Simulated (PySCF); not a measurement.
Gas-phase reaction: BCl₃.NH₃ + B₂H₆ + 2 N₂ ⇌ B₃N₃Cl₃H₃ + 2 NH₃

Computed with PySCF and rigid-rotor harmonic-oscillator thermochemistry at 1 bar. † marks an energy on the PBE0/def2-TZVP geometry and frequencies; other levels use their own. All species are closed-shell singlets. B3LYP is the form with VWN-RPA correlation. Adducts (BCl₃.NH₃) have no counterpoise correction, and HF, PBE, BLYP, B3LYP and PBE0 lack dispersion. BCl₃.NH₃: computed as isolated molecules; such fragments, hydroxides, amides, oligomers or adducts are transient or little studied in the gas. The harmonic model lacks anharmonicity and excited electronic states, which grow with temperature; levels with a mode under 35 cm⁻¹ are left out. Internal rotation in BCl₃.NH₃ is treated as a harmonic vibration of one conformer, which makes the entropy rough. Soft modes under 120 cm⁻¹ make the harmonic entropy rough for B₃N₃Cl₃H₃.

ΔH° and ΔS° at 298 K: B3LYP/def2-TZVP† -581 kJ, -180 J/K; BLYP/def2-TZVP† -541 kJ, -180 J/K; HF/def2-TZVP† -547 kJ, -180 J/K; PBE/def2-SVP -607 kJ, -185 J/K.

Q: With the heat capacities included, give log10 K (1 bar) at 1000, 1200, 1400, 1600, 2500 K from B3LYP/def2-TZVP†, BLYP/def2-TZVP†, HF/def2-TZVP†, PBE/def2-SVP.

A: 
```json
[
 {"T (K)": "1000", "B3LYP/def2-TZVP†": "21.0", "BLYP/def2-TZVP†": "18.8", "HF/def2-TZVP†": "19.2", "PBE/def2-SVP": "22.0"},
 {"T (K)": "1200", "B3LYP/def2-TZVP†": "15.9", "BLYP/def2-TZVP†": "14.1", "HF/def2-TZVP†": "14.4", "PBE/def2-SVP": "16.7"},
 {"T (K)": "1400", "B3LYP/def2-TZVP†": "12.3", "BLYP/def2-TZVP†": "10.8", "HF/def2-TZVP†": "11.0", "PBE/def2-SVP": "12.9"},
 {"T (K)": "1600", "B3LYP/def2-TZVP†": "9.6", "BLYP/def2-TZVP†": "8.2", "HF/def2-TZVP†": "8.5", "PBE/def2-SVP": "10.0"},
 {"T (K)": "2500", "B3LYP/def2-TZVP†": "2.7", "BLYP/def2-TZVP†": "1.9", "HF/def2-TZVP†": "2.0", "PBE/def2-SVP": "2.9"}
]
```
